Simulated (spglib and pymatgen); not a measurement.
```cif
data_Ag2
_chemical_formula_sum 'Ag2'
_space_group_name_H-M_alt 'P63/mmc'
_space_group_IT_number 194
_space_group_name_Hall '-P 6c 2c'
_cell_length_a 2.92230
_cell_length_b 2.92230
_cell_length_c 4.70166
_cell_angle_alpha 90.000
_cell_angle_beta 90.000
_cell_angle_gamma 120.000
loop_
_atom_site_label
_atom_site_type_symbol
_atom_site_symmetry_multiplicity
_atom_site_Wyckoff_symbol
_atom_site_fract_x
_atom_site_fract_y
_atom_site_fract_z
_atom_site_occupancy
Ag1 Ag 2 c 0.33333 0.66667 0.25000 1
```

Problem. Which lines does a powder of this crystal give with Cu Kα1 radiation (λ = 1.54056 Å)?

Solution. Simulated powder pattern, Cu Kα1, λ = 1.54056 Å (kinematic, ideal powder, no thermal factors, no anomalous dispersion; the 30 strongest lines at most, above 1 %, up to 2θ = 90°):

| 2θ (°) | I/Imax (%) | hkl |
|---|---|---|
| 35.44 | 24 | (1 0 -1 0) |
| 38.25 | 26 | (0002) |
| 40.44 | 100 | (1 0 -1 1) |
| 53.13 | 14 | (1 0 -1 2) |
| 63.63 | 16 | (1 1 -2 0) |
| 70.63 | 18 | (1 0 -1 3) |
| 75.00 | 2.5 | (2 0 -2 0) |
| 76.74 | 19 | (1 1 -2 2) |
| 78.16 | 13 | (2 0 -2 1) |
| 81.89 | 2.6 | (0004) |
| 87.47 | 3.4 | (2 0 -2 2) |

Coordinates from mp-10597 of the Materials Project (computed, not measured). Worked out with spglib and pymatgen to 0.01 Å.
